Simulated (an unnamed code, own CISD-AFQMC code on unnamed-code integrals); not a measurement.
HS, SMILES `[SH+]` (lower triplet) (charge 1, multiplicity 3). The linear singlet lies higher and needs more than one determinant, so no gap is given.

Cartesian coordinates (Å):
SMILES: [SH+]
```xyz
2

S      0.6855     0.0000     0.0000
H     -0.6855     0.0000     0.0000
```
Charge +1, spin multiplicity 3.

Frozen-core energies in cc-pVTZ from the unnamed code at a geometry from B3LYP-D3(BJ)/def2-TZVP; the HF reference has <S^2> = 2.02 and the T1 diagnostic is 0.014.

| level | energy (Ha) |
|---|---|
| HF | -397.76787 |
| MP2 | -397.88317 |
| CCSD | -397.90815 |

Question: Estimate the energies of CCSD(T), CCSDT, phaseless AFQMC, CISD trial (own CISD-AFQMC code on the unnamed code integrals; ±0.16 mHa) and CCSDT(Q), and give each level's difference from CCSDT(Q).

Answer: 
```tsv
level	energy (Ha)	difference from CCSDT(Q) (mHa)
MP2	-397.88317	30.30
CCSD	-397.90815	5.32
CCSD(T)	-397.91254	0.93
CCSDT	-397.91336	0.11
phaseless AFQMC, CISD trial (own CISD-AFQMC code on the unnamed code integrals; ±0.16 mHa)	-397.91338	0.09
CCSDT(Q)	-397.91347	0.00
```
